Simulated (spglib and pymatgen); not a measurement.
NdGa₆ in P4/nbm

Space group P4/nbm, origin choice 1 (No. 125); a = b = 6.008 Å, c = 7.616 Å, α = β = γ = 90.00°

```json
[
 {"atom": "Nd", "site": "2c", "symmetry": "-42m", "x": "0.0000", "y": "0.5000", "z": "0.0000"},
 {"atom": "Ga", "site": "4g", "symmetry": "4..", "x": "0.0000", "y": "0.0000", "z": "0.1601"},
 {"atom": "Ga", "site": "8m", "symmetry": "..m", "x": "0.2093", "y": "0.2907", "z": "0.3444"}
]
```

The cell is strained by -2 % along [111]; perpendicular directions and fractional coordinates are kept.

**Question.** Give the symmetry of the changed crystal and its independent sites.

**Answer.** Monoclinic, point group 2/m (order 4, from 16), Pearson symbol mS28. Geometry alone; nothing is said of energy. Sites in one of the equivalent settings:

Space group C2/m (No. 12); a = 8.4034 Å, b = 8.4972 Å, c = 7.5487 Å, α = γ = 90.00°, β = 91.15°

```csv
atom,site,symmetry,x,y,z
Nd,4i,m,0.2500,0.0000,0.0000
Ga,8j,1,0.0000,0.2500,0.1601
Ga,8j,1,0.2500,0.2907,0.3444
Ga,4i,m,0.0407,0.0000,0.3444
Ga,4i,m,0.4593,0.0000,0.3444
```

Structure: Materials Project mp-1104008, relaxed with DFT. Analysis: spglib and pymatgen, 0.01 Å.
